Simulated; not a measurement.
Space group Pm-3m (No. 221); a = b = c = 4.051 Å, α = β = γ = 90.00°

```tsv
atom	site	symmetry	x	y	z
Ti	3c	4/mm.m	0.0000	0.5000	0.5000
Al	1a	m-3m	0.0000	0.0000	0.0000
```

The cell is strained by +3 % along [010]; perpendicular directions and fractional coordinates are kept.

Task: What space group results, and how do the sites split?

Result: Tetragonal, point group 4/mmm (order 16, from 48), Pearson symbol tP4. Sites in one of the equivalent settings:

Space group P4/mmm (No. 123); a = b = 4.0512 Å, c = 4.1728 Å, α = β = γ = 90.00°

```csv
atom,site,symmetry,x,y,z
Ti,2e,mmm.,0.0000,0.5000,0.5000
Ti,1c,4/mmm,0.5000,0.5000,0.0000
Al,1a,4/mmm,0.0000,0.0000,0.0000
```

The structure was relaxed: PBE, not spin-polarised, no dispersion term. This is a model phase: the elements were set into a structure type, and it need not exist. Analysis: spglib and pymatgen, 0.01 Å.
